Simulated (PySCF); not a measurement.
Gas-phase reaction: 2 Sb(CH₃)₃ + C₄H₂ = Sb₂ + 5 C₂H₄

Method: PySCF energies (xtb for GFN2) plus ideal-gas RRHO corrections (1 bar). † marks an energy on the PBE0/def2-TZVP geometry and frequencies; other levels use their own. CCSD(T) freezes the core. All species are closed-shell singlets. B3LYP is the form with VWN-RPA correlation. Sb: scalar-relativistic def2 core potential, no spin-orbit coupling. CCSD(T) isn't extrapolated to the basis-set limit. The harmonic model lacks anharmonicity and excited electronic states, which grow with temperature; levels with a mode under 35 cm⁻¹ are left out. Soft modes under 120 cm⁻¹ make the harmonic entropy rough for Sb(CH₃)₃.

```
level               ΔE electronic, kJ  ΔH°(298 K), kJ  ΔS°(298 K), J/K  ΔG°(1800 K), kJ
------------------  -----------------  --------------  ---------------  ---------------
B3LYP/def2-TZVP†                  -55             -49              389             -638
BLYP/def2-TZVP†                   -78             -72              389             -661
CCSD(T)/def2-SVP†                -101             -95              389             -684
GFN2-xTB                           14              13              371             -547
M06-2X/def2-TZVP†                  60              66              389             -523
PBE0/def2-SVP†                    -10              -4              389             -593
ωB97M-V/def2-TZVP†                 38              44              389             -545
```
ΔH° is lowest at CCSD(T)/def2-SVP† and highest at M06-2X/def2-TZVP†. No reference value is set beside these.
